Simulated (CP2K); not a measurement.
Two runs for the C K edge of 2-borylthiophene. Run A: CP2K XAS_TDP, all-electron GAPW, PBEh(45%), aug-cc-pVDZ, TDA, no relativity. Run B differs in one setting.

First lines with a strength over 0.0015. A:

| atom | energy (eV) | states | strength, one atom |
| --- | --- | --- | --- |
| C2 (bonded to B, C and S) | 281.06 | 1 | 0.0213 |
|  | 283.14 | 1 | 0.0306 |
|  | 283.74 | 1 | 0.0382 |
|  | 285.11 | 2 | 0.0028 |
|  | 286.20 | 1 | 0.0027 |
| C3 (bonded to 2 C and H) | 280.78 | 1 | 0.0466 |
|  | 284.18 | 1 | 0.0068 |
|  | 284.79 | 1 | 0.0101 |
|  | 285.22 | 1 | 0.0036 |
|  | 285.55 | 1 | 0.0039 |
| C4 (bonded to 2 C and H) | 281.80 | 1 | 0.0318 |
|  | 282.57 | 1 | 0.0228 |
|  | 284.44 | 1 | 0.0109 |
|  | 285.25 | 1 | 0.0045 |
|  | 285.60 | 2 | 0.0031 |
| C5 (bonded to C, S and H) | 281.35 | 1 | 0.0505 |
|  | 284.97 | 1 | 0.0045 |
|  | 284.98 | 1 | 0.0250 |
|  | 285.28 | 1 | 0.0186 |
|  | 286.34 | 1 | 0.0048 |

B:

| atom | energy (eV) | states | strength, one atom |
| --- | --- | --- | --- |
| C2 (bonded to B, C and S) | 286.12 | 1 | 0.0209 |
|  | 288.21 | 1 | 0.0300 |
|  | 288.80 | 1 | 0.0375 |
|  | 290.17 | 2 | 0.0028 |
|  | 291.26 | 1 | 0.0027 |
| C3 (bonded to 2 C and H) | 286.31 | 1 | 0.0457 |
|  | 289.71 | 1 | 0.0067 |
|  | 290.32 | 1 | 0.0099 |
|  | 290.75 | 1 | 0.0035 |
|  | 291.08 | 1 | 0.0038 |
| C4 (bonded to 2 C and H) | 287.42 | 1 | 0.0312 |
|  | 288.20 | 1 | 0.0224 |
|  | 290.07 | 1 | 0.0107 |
|  | 290.87 | 1 | 0.0044 |
|  | 291.22 | 2 | 0.0030 |
| C5 (bonded to C, S and H) | 286.44 | 1 | 0.0496 |
|  | 290.06 | 1 | 0.0044 |
|  | 290.07 | 1 | 0.0245 |
|  | 290.37 | 1 | 0.0182 |
|  | 291.43 | 1 | 0.0047 |

Q: Which was it: GW2X switched on, the basis, scalar relativity switched on, the functional?

GW2X switched on. GW2X shifts an atom's lines together and keeps their spacings. Against PBEh(45%) in aug-cc-pVDZ, the leading lines move by +5.06 eV (C2, to 286.12), +5.53 eV (C3, to 286.31), +5.62 eV (C4, to 287.42) and +5.09 eV (C5, to 286.44).

Measured cost of this study's runs, whether or not they are used above (CP2K, core-level spectrum, PBEh(45%), all-electron, C4H5BS, 11 atoms, basis aug-cc-pVDZ): 2 runs, 38 to 88 s each, on 2 threads of Arm Neoverse V2, shared host.

[Hosts, paths, dates, database ids (printed as entryN), source tags and the programs' standing remarks are cut or masked in the printed files.]
